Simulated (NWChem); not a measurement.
A series in which one site is exchanged, each optimised at PBE0/def2-SVP with NWChem, gas phase unless a solvent is named. All stand in one matching conformer (torsions within 35°), which need not be the lowest. This build's default masses of Se (78.918 u) and Br (79.917 u) are each other's, which moves their modes by up to 0.6 %.

A: C=CB(N)Cl (C2H5BClN; site = Cl)
B: C=CB(N)Br (C2H5BBrN; site = Br)
C: C=CBN (C$_{2}$H$_{6}$BN; site = H)
D: C=CB(N)F (C₂H₅BFN; site = F)

Problem. Rank them by lowest singlet excitation, PBE/def2-SVPD, TDA (eV), lowest first.

Solution. B (4.69), A (5.27), D (5.64), C (5.77)
